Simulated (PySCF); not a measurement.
Gas-phase reaction: 2 SnH2F2 + Cl2 + 2 HF ⇌ 2 SnH3Cl + 6 F

Energies from PySCF, thermal terms from the rigid-rotor harmonic-oscillator model, ideal gas at 1 bar. † marks an energy on the PBE0/def2-TZVP geometry and frequencies. MP2 and CCSD(T) freeze the core. Open shells (unrestricted): F (multiplicity 2); the rest are closed-shell singlets. Spin-orbit splitting is ignored; it lowers the true energy and changes the entropy of F. Sn: scalar-relativistic def2 core potential, no spin-orbit coupling. SnH2F2, SnH3Cl: computed as isolated molecules; such fragments, hydroxides, amides, oligomers or adducts are transient or little studied in the gas. MP2 isn't extrapolated to the basis-set limit. CCSD(T) isn't extrapolated to the basis-set limit.

```csv
level,"ΔH°(298 K), kJ"
CCSD(T)/def2-SVP†,___
CCSD(T)/def2-TZVPP†,1866
HF/def2-TZVP†,1108
M06-2X/def2-TZVP†,1951
MP2/def2-TZVPP†,2027
PBE/def2-TZVP†,___
PBE0/def2-QZVP†,___
PBE0/def2-SVP†,1764
ωB97M-V/def2-TZVP†,___
```

**Question.** Some entries are withheld; supply them.

**Answer.** 
- CCSD(T)/def2-SVP†, ΔH°(298 K), kJ: 1702
- PBE/def2-TZVP†, ΔH°(298 K), kJ: 2032
- PBE0/def2-QZVP†, ΔH°(298 K), kJ: 1897
- ωB97M-V/def2-TZVP†, ΔH°(298 K), kJ: 1909
